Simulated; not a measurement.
# Effort and miss along a sweep of basis.ecutwfc: SiMo3 (P1, 4 atoms in the cell)

```
CELL_PARAMETERS angstrom
      0.00000     3.34157     3.34157
      3.34157     0.00000     3.34157
      3.34157     3.34157     0.00000
ATOMIC_POSITIONS crystal
  Si 0.00569 0.99745 0.00295
  Mo 0.51224 0.49360 0.48978
  Mo 0.24804 0.24412 0.26183
  Mo 0.73403 0.76483 0.74545
```

Method: PBE (plane waves, PAW).

Base settings: basis.ecutwfc = 420 eV; kpoints.mp_grid.grid = 5 5 5; hamiltonian.xc = pbe; hamiltonian.pseudopotentials = {kind: paw} (the program's default PAW files); scf.occupations.method = fermi_dirac; scf.occupations.width = 0.1 eV.

Misses are taken against the tightest run, 840 eV, which need not be fully converged itself. The energy is the free energy per atom.

The count of work is k-points × plane waves × bands × iterations; it is no time, and leaves out set-up, grids and terms that scale otherwise. 

The program's pressure holds its estimate of the finite-basis (Pulay) stress, which hides part of the cutoff error; the uncorrected pressure shows it.

The starting cell was generated: these elements placed on a structure prototype, without a prior relaxation; it need not be a known phase or ordering of this composition. Its atoms were displaced at random. Spin polarisation is off. In the base run, with a pressure of about -32 GPa the cell is away from its equilibrium volume at this level. The program's pressure includes its estimate of the finite-basis (Pulay) stress.

```
basis.ecutwfc  energy less reference (meV/atom)  pressure less reference (GPa)  largest difference in the force on any atom (eV/Å)  uncorrected pressure less reference (GPa)  count of work / reference
-------------  --------------------------------  -----------------------------  --------------------------------------------------  -----------------------------------------  -------------------------
170 eV                                  7408.27                           5.82                                               0.756                                    -236.04                      0.096
210 eV                                  1893.53                           3.40                                               0.212                                     -81.49                       0.13
250 eV                                   394.38                          -0.09                                               0.073                                     -22.97                       0.16
295 eV                                    55.62                          -0.01                                               0.012                                      -4.49                       0.21
335 eV                                     7.31                           0.01                                               0.001                                      -0.70                       0.25
380 eV                                     1.39                           0.01                                               0.000                                      -0.06                       0.30
420 eV                                     0.73                           0.00                                               0.000                                      -0.02                       0.35
485 eV                                     0.19                           0.00                                               0.000                                      -0.01                       0.45
545 eV                                     0.06                           0.00                                               0.000                                       0.00                       0.51
630 eV                                     0.03                           0.00                                               0.000                                       0.00                       0.66
735 eV                                     0.02                           0.00                                               0.000                                       0.00                       0.82
840 eV                                     0.00                           0.00                                               0.000                                       0.00                        1.0
```

Coarsest setting among those run that, with all tighter ones, holds the energy within 20 meV/atom of the reference: 335 eV, off by 7.3 meV/atom; it needs 0.25 of the reference's count of work.

Coarsest setting among those run that, with all tighter ones, holds the energy within 0.5 meV/atom of the reference: 485 eV, off by 0.19 meV/atom; it needs 0.45 of the reference's count of work.

The step from 295 eV to 545 eV: it takes the miss in the energy from 56 to 0.06 meV/atom, for 2.4 times the count of work.

Keys are those of the program.
